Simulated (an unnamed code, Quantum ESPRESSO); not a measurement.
# Si1-xGex: cell size against composition

Does the cell follow a straight line between the end members?

Calculated with the unnamed code, r2SCAN, PAW files of the set soft_1, cutoff 600 eV, Fermi–Dirac smearing 0.02 eV, k-mesh 4×4×4, no spin polarisation, no spin-orbit coupling.

Each composition is one ordered cell of the diamond structure with 16 sites to fill (x is the share of Ge on the Si sites), chosen so that its near-neighbour pairs are as close to random as the cell allows, with cell and atoms relaxed. The cell at x = 0.125: a = 7.7333 Å, b = 7.7333 Å, c = 7.7338 Å, α = 60.00°, β = 60.00°, γ = 60.00°.

```csv
atom,x,y,z
Ge,0.7500,0.2500,0.2500
Ge,0.7500,0.2500,0.7500
Si,0.2500,0.2501,0.2500
Si,0.3711,0.3764,0.3762
Si,0.2500,0.2501,0.7500
Si,0.3711,0.3764,0.8762
Si,0.2500,0.7500,0.2500
Si,0.3749,0.8749,0.3751
Si,0.2500,0.7500,0.7500
Si,0.3749,0.8749,0.8751
Si,0.8775,0.3775,0.3725
Si,0.8775,0.3775,0.8725
Si,0.7501,0.7500,0.2500
Si,0.8764,0.8711,0.3762
Si,0.7501,0.7500,0.7500
Si,0.8764,0.8711,0.8762
```

| x | formula | space group | volume for each atom (Å³) |
| --- | --- | --- | --- |
| 0 | Si | Fd-3m | 20.169 |
| 0.125 | Si7Ge | Amm2 | 20.440 |
| 0.375 | Si5Ge3 | Cm | 21.030 |
| 0.5 | SiGe | Ama2 | 21.353 |
| 0.625 | Si3Ge5 | Cm | 21.685 |
| 0.75 | SiGe3 | Cm | 22.040 |
| 0.875 | SiGe7 | Amm2 | 22.410 |
| 1 | Ge | Fd-3m | 22.808 |

**Question.** Fit the trend and give the value at x = 0.25, a row left out above.

The law is y = (1 − x) y0 + x y1 − b x(1 − x). With w = x(1 − x) and δ the distance of each inner row from the straight line, b = −Σδw/Σw².

```
    x       w       δ
0.125  0.1094  −0.059
0.375  0.2344  −0.129
  0.5  0.2500  −0.135
0.625  0.2344  −0.133
 0.75  0.1875  −0.108
0.875  0.1094  −0.068
```

Σδw = −0.1295 and Σw² = 0.2314, so b = 0.559 Å³. At x = 0.25 the law gives 20.724 Å³. The run itself gives 20.730 Å³, so the estimate misses by 0.006 Å³; the fitted rows themselves lie up to 0.007 Å³ off the law.

At x = 0.5 the bowing term is 0.66 % of the value there, against 13.1 % between the ends, so the straight line holds well.

One small ordered cell stands for each composition, so a random alloy may differ.

The same fit over all rows at other levels or in other programs gives b = 0.683 Å³ with PBEsol (unnamed code) and 0.651 Å³ with PBEsol (Quantum ESPRESSO, GBRV).

Measured cost of this study's runs, whether or not they are used above (16 atoms, k-mesh 4×4×4), on shared hosts:

| program | run | level | formula | cutoff | hardware | runs | wall time |
| --- | --- | --- | --- | --- | --- | --- | --- |
| unnamed code | cell relaxation and bands | r2SCAN | various | 600 eV | 4 threads of Arm Neoverse V1 | 5 | 53 s to 7.4 min each |
| unnamed code | cell relaxation and bands | r2SCAN | various | 600 eV | 4 threads of Arm Neoverse V2 | 4 | 88 s to 5.9 min each |
| unnamed code | cell relaxation and bands | PBEsol | Si; Si5Ge3; SiGe3 | 600 eV | 4 threads of Arm Neoverse V1 | 3 | 26 s to 4.8 min each |
| unnamed code | cell relaxation and bands | PBEsol | Si7Ge; SiGe; Si3Ge5 | 600 eV | 4 threads of Arm Neoverse N1 | 3 | 2.3 to 7.5 min each |
| unnamed code | cell relaxation and bands | PBEsol | Si3Ge | 600 eV | 4 threads of Intel Xeon at 2.80GHz (Skylake/Cascade Lake) | 1 | 96 s |
| unnamed code | cell relaxation and bands | PBEsol | SiGe7 | 600 eV | 4 threads of Intel Xeon Platinum 8375C at 2.90GHz (Ice Lake) | 1 | 2.1 min |
| unnamed code | cell relaxation | PBEsol | Ge | 600 eV | 4 threads of Arm Neoverse N1 | 1 | 75 s |

[Logs are printed without paths, hosts, clocks, repeated set-up lines and the standing remarks that a program may print on its own settings, such as how far it seeks lower states.]

[This study's Quantum ESPRESSO runs used version 7.5.]
